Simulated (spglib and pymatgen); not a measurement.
## LiMg$_{2}$ in C2/m

Space group C2/m (No. 12); a = 10.7350 Å, b = 3.4327 Å, c = 7.1412 Å, α = 90.00°, β = 109.29°, γ = 90.00°

| atom | site | symmetry | x | y | z |
|---|---|---|---|---|---|
| Li | 4i | m | 0.1702 | 0.0000 | 0.5671 |
| Mg | 4i | m | 0.4882 | 0.0000 | 0.2638 |
| Mg | 4i | m | 0.1691 | 0.0000 | 0.1024 |

**Question.** List all atoms of the conventional cell.

**Answer.** 12 atoms, in fractional coordinates:

```tsv
atom	x	y	z
Li	0.1702	0.0000	0.5671
Li	0.3298	0.5000	0.4329
Li	0.6702	0.5000	0.5671
Li	0.8298	0.0000	0.4329
Mg	0.0118	0.5000	0.7362
Mg	0.4882	0.0000	0.2638
Mg	0.5118	0.0000	0.7362
Mg	0.9882	0.5000	0.2638
Mg	0.1691	0.0000	0.1024
Mg	0.3309	0.5000	0.8976
Mg	0.6691	0.5000	0.1024
Mg	0.8309	0.0000	0.8976
```

The structure is the DFT-relaxed one (GGA, GGA+U or r2SCAN) of Materials Project entry mp-973455. By spglib and pymatgen, symprec 0.01 Å.
